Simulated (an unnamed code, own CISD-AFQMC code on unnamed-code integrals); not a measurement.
HBCl, SMILES `[BH-]Cl` (excited triplet) (charge -1, multiplicity 3). This triplet is an excited state, 0.54 eV above the relaxed singlet at the level composite: frozen-core CCSD(T) with HF/aug-cc-pVQZ and the correlation energy extrapolated as X^-3 from aug-cc-pVTZ and aug-cc-pVQZ, plus CCSDT(Q) minus CCSD(T) in aug-cc-pVDZ // B3LYP-D3(BJ)/def2-TZVPD (unnamed code).

Z-matrix (Å, degrees):
```
B
H 1 1.2014
Cl 1 1.8615 2 120.29
```
Charge -1, spin multiplicity 3.

Frozen-core energies in aug-cc-pVDZ from the unnamed code at a geometry from B3LYP-D3(BJ)/def2-TZVPD; the HF reference has <S^2> = 2.01 and the T1 diagnostic is 0.018.

```json
[
 {"level": "HF", "energy (Ha)": "-484.72926", "difference from CCSDT(Q) (mHa)": "256.73"},
 {"level": "MP2", "energy (Ha)": "-484.95207", "difference from CCSDT(Q) (mHa)": "33.92"},
 {"level": "CCSD", "energy (Ha)": "-484.97711", "difference from CCSDT(Q) (mHa)": "8.89"},
 {"level": "CCSD(T)", "energy (Ha)": "-484.98460", "difference from CCSDT(Q) (mHa)": "1.40"},
 {"level": "CCSDT", "energy (Ha)": "-484.98548", "difference from CCSDT(Q) (mHa)": "0.51"},
 {"level": "phaseless AFQMC, CISD trial (own CISD-AFQMC code on the unnamed code integrals; ±0.18 mHa)", "energy (Ha)": "-484.98560", "difference from CCSDT(Q) (mHa)": "0.40"},
 {"level": "CCSDT(Q)", "energy (Ha)": "-484.98600", "difference from CCSDT(Q) (mHa)": "0.00"}
]
```
